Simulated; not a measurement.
## What each level gives and costs: SnO₂ (P1, 12 atoms in the cell)

Cell: a = 5.3052 Å, b = 3.5715 Å, c = 7.3103 Å, α = 90.00°, β = 90.00°, γ = 90.00°.

Program: an electronic-structure code, default PAW files; each row names its functional.

Base settings: basis.ecutwfc = 420 eV; kpoints.mp_grid.grid = 2 3 2; kpoints.mp_grid.shift = 0.5 0.5 0.5; hamiltonian.xc = hse06; hamiltonian.pseudopotentials = {kind: paw}, with the files named one by one; scf.occupations.method = gaussian; scf.occupations.width = 0.02 eV.

Differences are taken from HSE06, a reference of convenience: it is no measurement, and no ranking of the functionals follows. Where a row names another cutoff or potentials, its difference holds that change too.

Core times come from one kind of shared machine and are given to one figure; runs under 30 s give none.

The starting cell comes from a database of computed structures (which also holds hypothetical and non-ambient phases and stackings), without a prior relaxation at this level. Its atoms were displaced at random from the sites of space group no. 62. In the base run, with a pressure of about -8 GPa the cell is away from its equilibrium volume at this level. In the base run, forces exceed 1 eV/Å. The program's pressure includes its estimate of the finite-basis (Pulay) stress. The shifted mesh does not hold Γ, so a gap read on it misses any band edge there.

| level | gap on the mesh less reference (eV) | pressure less reference (GPa) | largest difference in the force on any atom (eV/Å) | core time / reference (rough) |
|---|---|---|---|---|
| PBEsol (hamiltonian.pseudopotentials: {kind: paw}, with the files named one by one → {kind: paw} (the program's default PAW files)) | -1.491 | 4.13 | 0.451 | – |
| PBE0 | 0.744 | -0.15 | 0.012 | 1 |
| HSE06 | 0.000 | 0.00 | 0.000 | 1 |

PBEsol (hamiltonian.pseudopotentials: {kind: paw}, with the files named one by one → {kind: paw} (the program's default PAW files)) ran in under 30 s, against roughly 100 s for HSE06.

Keys are those of the program.
